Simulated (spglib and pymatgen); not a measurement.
V₃P in P4₂/n

```cif
data_P8V24
_chemical_formula_sum 'V24 P8'
_space_group_name_H-M_alt 'P42/n :1'
_space_group_IT_number 86
_space_group_name_Hall 'P 4n -1n'
_cell_length_a 9.29898
_cell_length_b 9.29898
_cell_length_c 4.72141
_cell_angle_alpha 90.000
_cell_angle_beta 90.000
_cell_angle_gamma 90.000
loop_
_space_group_symop_operation_xyz
  'x, y, z'
  '-y+1/2, x+1/2, z+1/2'
  '-x, -y, z'
  'y+1/2, -x+1/2, z+1/2'
  '-x+1/2, -y+1/2, -z+1/2'
  'y, -x, -z'
  'x+1/2, y+1/2, -z+1/2'
  '-y, x, -z'
loop_
_atom_site_label
_atom_site_type_symbol
_atom_site_symmetry_multiplicity
_atom_site_Wyckoff_symbol
_atom_site_fract_x
_atom_site_fract_y
_atom_site_fract_z
_atom_site_occupancy
V1 V 8 g 0.01011 0.14781 0.73689 1
V2 V 8 g 0.28459 0.19571 0.00976 1
V3 V 8 g 0.58312 0.09154 0.01842 1
P1 P 8 g 0.02015 0.20809 0.23436 1
```

Task: State what symmetry allows for the dielectric, piezoelectric and elastic tensors.

Result: 
- Point group = 4/m
- Centre of inversion = yes
- Chiral (Sohncke) group = no
- Spontaneous polarisation = forbidden
- Dielectric tensor = 2 independent; non-zero ε11, ε22, ε33
- Piezoelectric tensor = all zero
- Elastic tensor = 7 independent; non-zero C11, C12, C13, C16, C22, C23, C26, C33, C44, C55, C66

(Cartesian frame: a along x, b in the xy plane; Voigt indices.)

Coordinates from mp-18350 of the Materials Project (computed, not measured). By spglib and pymatgen, symprec 0.01 Å.
